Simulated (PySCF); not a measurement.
Gas-phase reaction: 2 SnH₂ + 2 NH₃ = 2 SnH₄ + N₂H₂

Method: PySCF energies plus ideal-gas RRHO corrections (1 bar). † marks an energy on the PBE0/def2-TZVP geometry and frequencies. MP2 freezes the core. All species are closed-shell singlets. Sn: scalar-relativistic def2 core potential, no spin-orbit coupling. SnH₂: computed as isolated molecules; such fragments, hydroxides, amides, oligomers or adducts are transient or little studied in the gas. MP2 isn't extrapolated to the basis-set limit; its ΔH°(298 K) is 73.3 kJ in def2-SVP and 122.2 kJ in def2-TZVPP. The harmonic model lacks anharmonicity and excited electronic states, which grow with temperature; levels with a mode under 35 cm⁻¹ are left out.

```csv
level,"ΔE electronic, kJ","ΔH°(298 K), kJ","ΔS°(298 K), J/K","ΔG°(1000 K), kJ"
BLYP/def2-TZVP†,174,146,-169,311
HF/def2-TZVP†,149,121,-169,286
MP2/def2-SVP†,101,73,-169,238
r2SCAN/def2-TZVP†,132,103,-169,269
ωB97M-V/def2-TZVP†,132,104,-169,269
ωB97X-V/def2-TZVP†,112,84,-169,249
```
ΔH° is lowest at MP2/def2-SVP† and highest at BLYP/def2-TZVP†. No reference value is set beside these.
